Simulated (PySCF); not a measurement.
Gas-phase reaction: 3 BHF2 = BH2F + 2 BF2 + HF

Energies from PySCF, thermal terms from the rigid-rotor harmonic-oscillator model, ideal gas at 1 bar. † marks an energy on the PBE0/def2-TZVP geometry and frequencies; other levels use their own. CCSD(T) freezes the core. 6-31G* has spherical d functions here. Open shells (unrestricted): BF2 (multiplicity 2); the rest are closed-shell singlets. B3LYP is the form with VWN-RPA correlation. BH2F: computed as isolated molecules; such fragments, hydroxides, amides, oligomers or adducts are transient or little studied in the gas. CCSD(T) isn't extrapolated to the basis-set limit; its ΔH°(298 K) is 650.2 kJ in def2-SVP and 626.6 kJ in def2-TZVPP. The harmonic model lacks anharmonicity and excited electronic states, which grow with temperature; levels with a mode under 35 cm⁻¹ are left out.

ΔH° and ΔS° at 298 K: B3LYP/6-31G* 684 kJ, 156 J/K; B3LYP/def2-TZVP† 620 kJ, 156 J/K; BLYP/def2-TZVP† 605 kJ, 156 J/K; CCSD(T)/def2-SVP† 650 kJ, 156 J/K; CCSD(T)/def2-TZVPP† 627 kJ, 156 J/K.

Q: With the heat capacities included, give log10 K (1 bar) at 500, 1200, 1600, 2000, 2500 K from B3LYP/6-31G*, B3LYP/def2-TZVP†, BLYP/def2-TZVP†, CCSD(T)/def2-SVP†, CCSD(T)/def2-TZVPP†.

A: 
| T (K) | B3LYP/6-31G* | B3LYP/def2-TZVP† | BLYP/def2-TZVP† | CCSD(T)/def2-SVP† | CCSD(T)/def2-TZVPP† |
|---|---|---|---|---|---|
| 500 | -63.2 | -56.5 | -55.0 | -59.7 | -57.3 |
| 1200 | -21.4 | -18.6 | -18.0 | -20.0 | -19.0 |
| 1600 | -14.0 | -11.9 | -11.5 | -12.9 | -12.2 |
| 2000 | -9.6 | -7.9 | -7.6 | -8.7 | -8.1 |
| 2500 | -6.0 | -4.8 | -4.5 | -5.4 | -4.9 |
